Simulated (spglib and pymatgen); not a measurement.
# Tm$_{6}$WO$_{12}$ in R-3

Space group R-3, hexagonal axes (No. 148); a = 9.6044 Å, b = 9.6044 Å, c = 9.1486 Å, α = 90.00°, β = 90.00°, γ = 120.00°

```csv
atom,site,symmetry,x,y,z
Tm,18f,1,0.2934,0.4130,0.0244
W,3a,-3.,0.0000,0.0000,0.0000
O,18f,1,0.1847,0.1496,0.1143
O,18f,1,0.0309,0.2215,0.3989
```

### Question
What layers does a cut along (001) meet, and what is the surface unit cell?

### Answer
Surface mesh 9.604 Å × 9.604 Å, angle 120.0°, area 79.89 Å². The stacking repeats (up to a lateral shift) every 3.050 Å. Layers (atoms within 0.1 Å grouped), per mesh:

```csv
layer,height (Å),atoms,formal charge,gap to next (Å)
1,0.00,O3,-6,0.45
2,0.45,O3,-6,0.38
3,0.82,Tm3,+9,0.22
4,1.05,W,+6,0.22
5,1.27,Tm3,+9,0.38
6,1.65,O3,-6,0.45
7,2.09,O3,-6,0.96
```

With formal charges Tm +3, W +6, O -2: the layers are charged, but a repeat unit that starts at layer 1 has no dipole, Tasker type II (non-polar for that cut).

Structure: Materials Project mp-756123, relaxed with DFT. Worked out with spglib and pymatgen to 0.01 Å.
